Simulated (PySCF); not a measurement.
dichlorodifluoromethane (CCl₂F₂), singlet, at a GFN2-xTB geometry. Base run: M06L/cc-pVDZ run with PySCF.

Geometry (Å):
```xyz
5

F     -0.0757    -1.1844    -1.0079
C     -0.0277    -0.3389     0.0179
F     -0.1087    -1.0687     1.1272
Cl    -1.4052     0.7740    -0.0637
Cl     1.5126     0.5384    -0.0058
```
All else is at PySCF's defaults.
Base energy -1158.16417 Eh.

Variants of this job, named by their change:

| change | ΔE vs base (mEh) | grid points | electrons on the grid |
|---|---|---|---|
| base | 0.000 | 80408 | 58.00000 |
| grids.radi_method = gauss_chebyshev | 0.019 | 78784 | 58.00000 |
| grids.level = 1 | 2.078 | 28416 | 57.99990 |
| grids.atom_grid = (30, 110) | 7.090 | 12216 | 58.00044 |
| grids.level = 0 | -130.4 | 6512 | 58.00450 |
| grids.level = 5 | -0.025 | 216832 | 58.00000 |
| grids.atom_grid = (150, 974) | -0.028 | 385744 | 58.00000 |
| grids.radi_method = mura_knowles | -0.021 | 75872 | 58.00000 |
| grids.level = 4 | -0.033 | 143664 | 58.00000 |
| small_rho_cutoff = 0 | 0.000 | 80408 | 58.00000 |
| grids.level = 7 | -0.028 | 435184 | 58.00000 |
